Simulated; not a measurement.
A self-consistent single point of a (101) slab of ZnO (parent structure as set up here; 12 atoms in the cell) with the unnamed code.

Method of the run: RPBE, default PAW files made with PBE (plane waves; the unnamed code).

```
CELL_PARAMETERS angstrom
      3.23341     0.00000     0.00000
      0.00000     5.20148     0.00000
      0.00000     0.00000    16.33190
ATOMIC_POSITIONS crystal
  Zn 0.00000 0.88941 0.34287
  Zn 0.50000 0.40560 0.34697
  Zn 0.00000 0.50298 0.49795
  Zn 0.50000 0.01918 0.50205
  Zn 0.00000 0.11655 0.65303
  Zn 0.50000 0.63275 0.65712
  O  0.00000 0.55090 0.38369
  O  0.50000 0.74411 0.30615
  O  0.00000 0.16447 0.53877
  O  0.50000 0.35768 0.46123
  O  0.00000 0.77804 0.69385
  O  0.50000 0.97126 0.61631
```

Reference input (self-consistent single point, DFT, revPBE, plane waves, default PAW files made with PBE): basis.ecutwfc = 420 eV; kpoints.mp_grid.grid = 7 5 1; hamiltonian.xc = revpbe; hamiltonian.pseudopotentials = {kind: paw} (the program's default PAW files); scf.occupations.method = methfessel_paxton; scf.occupations.width = 0.136 eV. This run's input differs from it in these lines:

Input for the unnamed code:
```diff
@@ -24,3 +24,3 @@
 hamiltonian:
-  xc: revpbe
+  xc: rpbe
   pseudopotentials: { kind: paw }
```

The program printed (abridged):

```
SCF iter   1: F=—  HF=-23348.323222 eV  |F-HF|=—  |Δ(HF+E_count)|=         —  Δρ=6.95e-3  dr2=2.32e-1  ethr=1.77e-3  ⟨swp⟩=8.4  Hψ=3854  notcnv=0  defer=23
all-band conjugate gradients solve this SCF's bands
preconditioner: auto → LDOS
SCF iter   2: F=—  HF=-23348.345922 eV  |F-HF|=—  |Δ(HF+E_count)|=   2.27e-2  S|Δr|=    0.00e0  Δρ=7.45e-3  dr2=1.16e-1  ethr=2.15e-4  ⟨swp⟩=2.5  Hψ=1541  notcnv=0  defer=59
   [... lines left out ...]
SCF iter  11: F=—  HF=-23348.311354 eV  |F-HF|=—  |Δ(HF+E_count)|=   6.03e-7  S|Δr|=    0.00e0  Δρ=1.78e-5  dr2=6.73e-7  ethr=2.81e-9  ⟨swp⟩=2.0  Hψ=1269  notcnv=0  defer=59
SCF iter  12: F=—  HF=-23348.311355 eV  |F-HF|=—  |Δ(HF+E_count)|=   5.20e-7  S|Δr|=    0.00e0  Δρ=7.30e-6  dr2=1.48e-7  ethr=6.23e-10  ⟨swp⟩=2.0  Hψ=1303  notcnv=0  defer=59
SCF iter  13: F=-23348.311355 eV  HF=-23348.311355 eV  |F-HF|=3.54e-8  |Δ(HF+E_count)|=   4.71e-8  S|Δr|=    0.00e0  Δρ=4.84e-6  dr2=4.95e-8  ethr=9.26e-11  ⟨swp⟩=15.6  Hψ=4180  notcnv=0
SCF 1 converged in 13 iterations: F = -23348.311355 eV  dr2 = 4.95e-8
Stability not checked (fill_not_monotonic)
Free energy (F): -23348.311355 eV
Internal energy: -23348.304865 eV  (E = F + TS)
E sigma→0 (E₀):  -23348.309732 eV
Entropy (-TS):   -0.006490 eV (-0.541 meV/atom)
Fermi energy:    1.940420 eV
--- Forces (eV/Å), atoms counted from 1 ---
  atom   1  Zn     0.00000000     1.36049313    -0.93397405
  atom   2  Zn     0.00000000    -1.27454770    -1.67943657
  atom   3  Zn     0.00000000     1.88558844     1.24909144
  atom   4  Zn     0.00000000    -1.88558844    -1.24909144
   [... lines left out ...]
  atom  12  O      0.00000000     0.57010131    -0.06302967
--- Stress (GPa, compression-positive) ---
       27.292388       0.000000       0.000000
        0.000000      14.386514     -10.425069
        0.000000     -10.425069      17.647800
  P = ⅓ Tr σ = 19.7756 GPa (197.756 kbar)
  The stress holds the Pulay correction. Without it, at fixed plane waves, as pw.x and ABINIT print it: P = 19.4819 GPa
```

The run converged in 13 iterations. Against the reference run the largest force goes from 4.114 to 4.168 eV/Å.

The starting cell was generated: these elements placed on a structure prototype, without a prior relaxation; it need not be a known phase or ordering of this composition. The slab is cut from that crystal, and its faces are unrelaxed. Spin polarisation is off, though cut faces can carry moments; the slab shows no gap. Forces in this geometry exceed 1 eV/Å.
